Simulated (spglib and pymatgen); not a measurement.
EuGa4 in I4/mmm

Space group I4/mmm (No. 139); a = 4.3772 Å, b = 4.3772 Å, c = 10.5476 Å, α = 90.00°, β = 90.00°, γ = 90.00°

| atom | site | symmetry | x | y | z |
|---|---|---|---|---|---|
| Eu | 2a | 4/mmm | 0.0000 | 0.0000 | 0.0000 |
| Ga | 4e | 4mm | 0.0000 | 0.0000 | 0.3830 |
| Ga | 4d | -4m2 | 0.0000 | 0.5000 | 0.2500 |

The cell is strained by +2 % along [110]; perpendicular directions and fractional coordinates are kept.

Task: What space group results, and how do the sites split?

Result: Orthorhombic, point group mmm (order 8, from 16), Pearson symbol oF20. Geometry alone; nothing is said of energy. Sites in one of the equivalent settings:

Space group Fmmm (No. 69); a = 6.190 Å, b = 6.314 Å, c = 10.548 Å, α = β = γ = 90.00°

```json
[
 {"atom": "Eu", "site": "4a", "symmetry": "mmm", "x": "0.0000", "y": "0.0000", "z": "0.0000"},
 {"atom": "Ga", "site": "8i", "symmetry": "mm2", "x": "0.0000", "y": "0.0000", "z": "0.3830"},
 {"atom": "Ga", "site": "8f", "symmetry": "222", "x": "0.2500", "y": "0.2500", "z": "0.2500"}
]
```

Coordinates from mp-21884 of the Materials Project (computed, not measured). Worked out with spglib and pymatgen to 0.01 Å.
